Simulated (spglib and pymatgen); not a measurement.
**Ce2C2Cl in C2/c**

Space group C2/c (No. 15); a = 14.637 Å, b = 4.136 Å, c = 6.600 Å, α = γ = 90.00°, β = 101.02°

```
atom  site  symmetry       x       y       z
----  ----  --------  ------  ------  ------
Ce      8f         1  0.3499  0.1919  0.3490
C       8f         1  0.2215  0.1325  0.0279
Cl      4e         2  0.0000  0.2048  0.2500
```

Problem. Expand the sites to the full conventional cell.

Solution. 20 atoms, in fractional coordinates:

| atom | x | y | z |
|---|---|---|---|
| Ce | 0.1501 | 0.3081 | 0.6510 |
| Ce | 0.1501 | 0.6919 | 0.1510 |
| Ce | 0.3499 | 0.1919 | 0.3490 |
| Ce | 0.3499 | 0.8081 | 0.8490 |
| Ce | 0.6501 | 0.1919 | 0.1510 |
| Ce | 0.6501 | 0.8081 | 0.6510 |
| Ce | 0.8499 | 0.3081 | 0.8490 |
| Ce | 0.8499 | 0.6919 | 0.3490 |
| C | 0.2215 | 0.1325 | 0.0279 |
| C | 0.2215 | 0.8675 | 0.5279 |
| C | 0.2785 | 0.3675 | 0.9721 |
| C | 0.2785 | 0.6325 | 0.4721 |
| C | 0.7215 | 0.3675 | 0.5279 |
| C | 0.7215 | 0.6325 | 0.0279 |
| C | 0.7785 | 0.1325 | 0.4721 |
| C | 0.7785 | 0.8675 | 0.9721 |
| Cl | 0.0000 | 0.2048 | 0.2500 |
| Cl | 0.0000 | 0.7952 | 0.7500 |
| Cl | 0.5000 | 0.2952 | 0.7500 |
| Cl | 0.5000 | 0.7048 | 0.2500 |

The structure is the DFT-relaxed one (GGA, GGA+U or r2SCAN) of Materials Project entry mp-1078814. By spglib and pymatgen, symprec 0.01 Å.
